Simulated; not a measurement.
## Input and output of a self-consistent single point for Fe (Im-3m, 1 atom in the cell) (unnamed code)

Computed with LDA (PW92), default PAW files made with PBE (plane waves; the unnamed code).

Input as run:

Input for the unnamed code:
```yaml
# Fe
crystal:
  lattice:
    - [-1.41004700, 1.41004700, 1.41004700]
    - [1.41004700, -1.41004700, 1.41004700]
    - [1.41004700, 1.41004700, -1.41004700]
  atoms:
    - { symbol: Fe, position_ang: [0.00000000, 0.00000000, 0.00000000], spin: 4.0 }
basis:
  ecutwfc: 420.0
kpoints:
  mp_grid: { grid: [16, 16, 16] }
hamiltonian:
  xc: lda
  pseudopotentials: { kind: paw }
magnetization:
  spin_polarized: true
scf:
  occupations: { method: cold, width: 0.136 }
output:
  forces: true
  eigenvalues: true
  stress: true
```

Log, with long lists cut:

```
WARN dft: RAYON_NUM_THREADS=1 ignored (pool sized by the plan → 1); use --threads N
Pseudopotentials: kind: paw
Pseudopotential: Fe, paw, valence charge 16
Crystal: 1 atoms, lattice volume = 11.214 Å³
Basis set: ecut = 420 eV, 225 PW (Γ)
Bands: 14, of which v1, the nominal top of the filled ones, is band 8 counted from 1 (7 counted from 0)
Symmetry: 48 space group operations
Space group: Im-3m (ITA 229), of the structure as read, at distance tolerance 2.2e-5 Å
Magnetic group: BNS 229.140 (UNI 1642), of the structure as read, at distance tolerance 2.2e-5 Å
k-points: 145 of 4096
PAW frozen core: Fe, regenerated for the run's functional, and the local potential with it
Initial density: superposition of atomic densities (chi_scale 0.1, normalization cell)
Starting moments: Σ|m| = 4 μB on 1 of 1 site
Initial wavefunctions: pseudopotential atomic-orbital guess
Eigensolver: davidson
Functional: x = slater, c = lda
SCF iter   1: F=—  HF=-4420.669065 eV  |F-HF|=—  |Δ(HF+E_count)|=         —  Δρ=2.74e-1 (↑2.74e-1 ↓1.29e-1)  dr2=2.05e0  dr2_m=4.00e0  M=2.036 μB ∫|m|=2.046 μB  β_m=0.30  ethr=3.10e-3  ⟨swp⟩=4.7  Hψ=19247  notcnv=0
Mixer restart at iter 1: flushing history
all-band conjugate gradients solve this SCF's bands
preconditioner: auto → none
SCF iter   2: F=—  HF=-4419.373293 eV  |F-HF|=—  |Δ(HF+E_count)|=    1.30e0  Δρ=1.14e-1 (↑8.86e-2 ↓1.14e-1)  dr2=5.58e-2  dr2_m=1.05e0  M=2.254 μB ∫|m|=2.281 μB  β_m=0.37  ethr=3.10e-3  ⟨swp⟩=3.4  Hψ=10302  notcnv=0  defer=340
SCF iter   3: F=—  HF=-4419.785031 eV  |F-HF|=—  |Δ(HF+E_count)|=   4.12e-1  Δρ=8.91e-2 (↑8.91e-2 ↓5.83e-2)  dr2=8.44e-2  dr2_m=5.48e-1  M=2.117 μB ∫|m|=2.155 μB  β_m=0.46  ethr=3.49e-4  ⟨swp⟩=2.4  Hψ=8763  notcnv=0  defer=344
SCF iter   4: F=—  HF=-4419.895147 eV  |F-HF|=—  |Δ(HF+E_count)|=   1.10e-1  Δρ=7.91e-3 (↑7.91e-3 ↓3.89e-3)  dr2=1.33e-2  dr2_m=4.82e-4  M=2.133 μB ∫|m|=2.189 μB  β_m=0.68  ethr=3.49e-4  ⟨swp⟩=1.8  Hψ=5891  notcnv=0  defer=340
SCF iter   5: F=—  HF=-4419.900944 eV  |F-HF|=—  |Δ(HF+E_count)|=   5.80e-3  Δρ=1.85e-3 (↑7.77e-4 ↓1.85e-3)  dr2=2.70e-4  dr2_m=1.28e-4  M=2.121 μB ∫|m|=2.178 μB  β_m=0.78  ethr=8.33e-5  ⟨swp⟩=1.2  Hψ=4324  notcnv=0  defer=338
SCF iter   6: F=—  HF=-4419.901095 eV  |F-HF|=—  |Δ(HF+E_count)|=   1.50e-4  Δρ=6.46e-4 (↑6.46e-4 ↓1.22e-4)  dr2=3.37e-5  dr2_m=1.04e-5  M=2.116 μB ∫|m|=2.173 μB  β_m=0.88  ethr=1.68e-6  ⟨swp⟩=2.0  Hψ=5475  notcnv=0  defer=338
SCF iter   7: F=—  HF=-4419.895691 eV  |F-HF|=—  |Δ(HF+E_count)|=         —  Δρ=7.52e-4 (↑7.52e-4 ↓2.35e-4)  dr2=1.45e-5  dr2_m=2.37e-5  M=2.113 μB ∫|m|=2.171 μB  β_m=0.88  ethr=2.11e-7  ⟨swp⟩=2.3  Hψ=5094  notcnv=0  defer=338
Mixer restart at iter 7: flushing history
iteration 7: the input's own smearing fills from here on; a Gaussian of 0.136 eV has filled iterations ahead of it
SCF iter   8: F=—  HF=-4419.895712 eV  |F-HF|=—  |Δ(HF+E_count)|=   2.01e-5  S|Δr|=    0.00e0  Δρ=5.60e-4 (↑3.98e-4 ↓5.60e-4)  dr2=6.25e-5  dr2_m=1.20e-6  M=2.113 μB ∫|m|=2.170 μB  β_m=0.76  ethr=9.08e-8  ⟨swp⟩=2.0  Hψ=6062  notcnv=0  defer=338
SCF iter   9: F=—  HF=-4419.895707 eV  |F-HF|=—  |Δ(HF+E_count)|=   4.21e-6  S|Δr|=    0.00e0  Δρ=7.31e-4 (↑7.31e-4 ↓1.45e-4)  dr2=4.42e-5  dr2_m=1.21e-5  M=2.111 μB ∫|m|=2.168 μB  β_m=0.52  ethr=9.08e-8  ⟨swp⟩=2.0  Hψ=6085  notcnv=0  defer=338
SCF iter  10: F=—  HF=-4419.895699 eV  |F-HF|=—  |Δ(HF+E_count)|=   8.76e-6  S|Δr|=    0.00e0  Δρ=2.62e-4 (↑2.62e-4 ↓6.36e-5)  dr2=3.34e-6  dr2_m=2.50e-6  M=2.111 μB ∫|m|=2.168 μB  β_m=0.80  ethr=9.08e-8  ⟨swp⟩=2.4  Hψ=5380  notcnv=0  defer=338
SCF iter  11: F=—  HF=-4419.895698 eV  |F-HF|=—  |Δ(HF+E_count)|=   2.66e-7  S|Δr|=    0.00e0  Δρ=3.64e-5 (↑3.64e-5 ↓5.71e-6)  dr2=8.15e-8  dr2_m=4.06e-8  M=2.110 μB ∫|m|=2.167 μB  β_m=0.90  ethr=6.25e-10  ⟨swp⟩=6.1  Hψ=18232  notcnv=0
SCF iter  12: F=-4419.895698 eV  HF=-4419.895698 eV  |F-HF|=4.87e-10  |Δ(HF+E_count)|=   1.38e-8  S|Δr|=    0.00e0  Δρ=2.87e-6 (↑2.87e-6 ↓3.45e-7)  dr2=5.30e-10  dr2_m=2.20e-10  M=2.110 μB ∫|m|=2.167 μB  ethr=5.09e-10  ⟨swp⟩=4.0  Hψ=13502  notcnv=0
SCF 1 converged in 12 iterations: F = -4419.895698 eV  dr2 = 5.30e-10
Stability not checked (fill_not_monotonic)
SCF converged after 12 iterations
Magnetization: 2.1102 μB (9.0551 up, 6.9449 down)
Absolute magnetization: 2.1671 μB (∫|ρ↑−ρ↓|, with the PAW one-centre terms)
Spin contamination: 0.0221 ħ² per cell (⟨S²⟩ above its minimum at these occupations)
Per-site moments (μB) at R_I (Å): [(2.1195443659735855, 1.00743763108728)]
Free energy (F): -4419.895698 eV
Harris-Foulkes:  -4419.895698 eV  (|F-HF|=4.87e-10)
Internal energy: -4419.894951 eV  (E = F + TS)
E sigma→0 (E₀):  -4419.895449 eV
Entropy (-TS):   -0.000748 eV (-0.748 meV/atom)
Fermi energy:    18.481141 eV
--- Per-component energies (eV) ---
  E_band       = -209.909043
  E_kinetic    = 351.397236
  E_local      = -2051.819365  (includes V_loc(G=0)·N_el)
  E_nonlocal   = 222.118750
  E_hartree    = 859.192637
  E_xc         = -117.302753
  E_vxc        = -151.816875  (∫ρ·V_xc dr)
  E_paw        = -1305.356789  (= ΣΔE_a)
  E_vpaw       = -298.176311  (= ΣTr[D̂ρ^β])
  E_aug_tail   = 0.000879  (compensation charges beyond the density's cutoff)
  E_ewald      = -2378.527081
  E_core_change = 0.401536  (= ΣΔE_core)
  E_smearing   = -0.000748  (= −TS)
  E_closure    = 0.000000  (closes the sum)
  Σ components = -4419.895698   (vs F -4419.895698, Δ=0.00e0)
--- Forces (eV/Å), atoms counted from 1 ---
  atom   1  Fe     0.00000000     0.00000000     0.00000000
  max |Σ_I F_I| component: 3.29e-32 eV/Å
--- Stress (GPa, compression-positive) ---
      -15.962732      -0.000000       0.000000
       -0.000000     -15.962732      -0.000000
        0.000000      -0.000000     -15.962732
  P = ⅓ Tr σ = -15.9627 GPa (-159.627 kbar)
  The stress holds the Pulay correction. Without it, at fixed plane waves, as pw.x and ABINIT print it: P = -16.1453 GPa
--- Band table (eV; the first three rows and the last of 290) ---
  k-point 0 ↑: bands = ["-68.8213", "-34.9795", "-34.9795", "-34.9795", "9.7602", "16.1300", "16.1300", "16.1300", "17.5130", "17.5130", "42.8220", "42.8220", "42.8220", "48.4426"]
  k-point 1 ↑: bands = ["-68.8179", "-34.9969", "-34.9852", "-34.9795", "9.9248", "16.0836", "16.1261", "16.2203", "17.4658", "17.5166", "41.9101", "42.6337", "42.7556", "47.7686"]
  k-point 2 ↑: bands = ["-68.8084", "-35.0462", "-35.0015", "-34.9795", "10.4050", "15.9531", "16.0985", "16.4828", "17.3626", "17.5287", "39.7681", "41.9147", "42.5917", "46.5246"]
  k-point 144 ↓: bands = ["-66.2508", "-32.9748", "-32.9748", "-32.9748", "15.1578", "15.1578", "20.7153", "20.7153", "20.7153", "28.7067", "28.7067", "28.7067", "35.4330", "35.4330"]
```

The run converged in 12 iterations.

The starting cell comes from a database of computed structures (which also holds hypothetical and non-ambient phases and stackings), without a prior relaxation at this level. Its lattice was rescaled by a random factor within 2.5 % of one. With one magnetic atom in the cell only a parallel order is possible. With a pressure of about -16 GPa the cell is away from its equilibrium volume at this level. The unnamed code's pressure includes its estimate of the finite-basis (Pulay) stress.
